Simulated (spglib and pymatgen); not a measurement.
**Zr3Sc: one structure**

```cif
data_Sc2Zr6
_chemical_formula_sum 'Zr6 Sc2'
_space_group_name_H-M_alt 'P63/mmc'
_space_group_IT_number 194
_space_group_name_Hall '-P 6c 2c'
_cell_length_a 6.52002
_cell_length_b 6.52002
_cell_length_c 5.12767
_cell_angle_alpha 90.000
_cell_angle_beta 90.000
_cell_angle_gamma 120.000
loop_
_atom_site_label
_atom_site_type_symbol
_atom_site_symmetry_multiplicity
_atom_site_Wyckoff_symbol
_atom_site_fract_x
_atom_site_fract_y
_atom_site_fract_z
_atom_site_occupancy
Zr1 Zr 6 h 0.16725 0.33450 0.25000 1
Sc1 Sc 2 d 0.66667 0.33333 0.25000 1
```

Compute the powder pattern for Mo Kα radiation (λ = 0.71073 Å).

Simulated powder pattern, Mo Kα, λ = 0.71073 Å (kinematic, ideal powder, no thermal factors, no anomalous dispersion; the 30 strongest lines at most, above 1 %, up to 2θ = 45°):

```
2θ (°)  d (Å)  I/Imax (%)         hkl
------  -----  ----------  ----------
7.22    5.647         2.2  (1 0 -1 0)
10.74   3.796         6.4  (1 0 -1 1)
12.52   3.260         2.9  (1 1 -2 0)
14.46   2.823          24  (2 0 -2 0)
15.93   2.564          24      (0002)
16.52   2.473         100  (2 0 -2 1)
20.31   2.015         1.8  (1 1 -2 2)
20.78   1.970         2.3  (2 1 -3 1)
21.58   1.898          16  (2 0 -2 2)
25.18   1.630          20  (2 2 -4 0)
27.45   1.498         1.2  (3 1 -4 1)
28.13   1.462          22  (2 0 -2 3)
29.16   1.412         3.2  (4 0 -4 0)
29.94   1.376          24  (2 2 -4 2)
30.27   1.361          17  (4 0 -4 1)
32.19   1.282         3.1      (0004)
33.40   1.237         4.2  (4 0 -4 2)
35.45   1.167         3.4  (2 0 -2 4)
38.11   1.088         8.1  (4 0 -4 3)
38.90   1.067         2.5  (4 2 -6 0)
39.77   1.045          14  (4 2 -6 1)
41.30   1.008         8.3  (2 2 -4 4)
42.29   0.985         3.8  (4 2 -6 2)
43.27   0.964         5.3  (2 0 -2 5)
43.98   0.949         1.7  (4 0 -4 4)
44.37   0.941         3.2  (6 0 -6 0)
```

The structure is the DFT-relaxed one (GGA, GGA+U or r2SCAN) of Materials Project entry mp-1188062. (spglib and pymatgen; tolerance 0.01 Å.)
